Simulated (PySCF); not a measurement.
Mo(NH)(S)(F)(NH2) (FH3MoN2S), SMILES [NH]=[Mo]([NH2])([F])=[S], multiplicity 1.

Geometry: PBE0-D3(BJ)/def2-SVP. The spin state was assumed, not searched. The structure was generated by enumeration; whether it is a known compound was not checked. The def2 effective core potentials stand for the cores of Mo; spin–orbit coupling is left out. The values are those of a single conformer.

Calculation: PySCF with PBE/def2-TZVP.

total energy: -677.46645 hartree
highest occupied level: -6.33 eV
lowest empty level: -3.07 eV
orbital gap: 3.26 eV
dipole moment: 3.33 D
quadrupole, principal values (traceless, Buckingham form, about the centre of nuclear charge): -11.84, 1.24, 10.61 D·Å
mean static polarisability: 76.0 bohr³ (11.26 Å³)
polarisability, principal values: 59.8, 72.9, 95.3 bohr³
